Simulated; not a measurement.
Spin states of H2Ti (SMILES [TiH2]), each relaxed with B3LYP-D3(BJ)/def2-TZVP.
State 1 (charge 0, multiplicity 3):
```tsv
atom	x (Å)	y (Å)	z (Å)
Ti	0.3106	0.0893	0.4383
H	0.0658	-1.5374	-0.1783
H	-0.4096	1.4955	-0.3304
```
State 2 (charge 0, multiplicity 1):
```xyz
3

Ti     0.349     0.098     0.494
H      0.027    -1.421    -0.212
H     -0.410     1.371    -0.352
```

Singlets are restricted, other states unrestricted; no spin–orbit coupling, no relativity up to Kr; see below for the cores. The largest T1 diagnostic is 0.116.

Correlated levels freeze the inner cores; with def2 sets outer-core shells near the valence are correlated too.

The values were computed with an electronic-structure code (Gaussian orbitals). Values without a source in brackets are computed.

Task: Give the energy of the multiplicity-1 state less that of the multiplicity-3 state at the level CCSD/def2-TZVPP.

Result: 1.46 eV

Task: What energy of the multiplicity-1 state less that of the multiplicity-3 state does SVWN5/def2-TZVPP give?

Result: 0.98 eV

Task: Estimate the energy of the multiplicity-1 state less that of the multiplicity-3 state that BLYP/def2-TZVPP returns for this input.

Result: 1.02 eV

Doubts at one or more of the structures used: T1 above 0.05 (CCSD/def2-TZVPP); a restricted determinant that unrestricted orbitals would lower (CCSD/def2-TZVPP).

The program is an electronic-structure code.
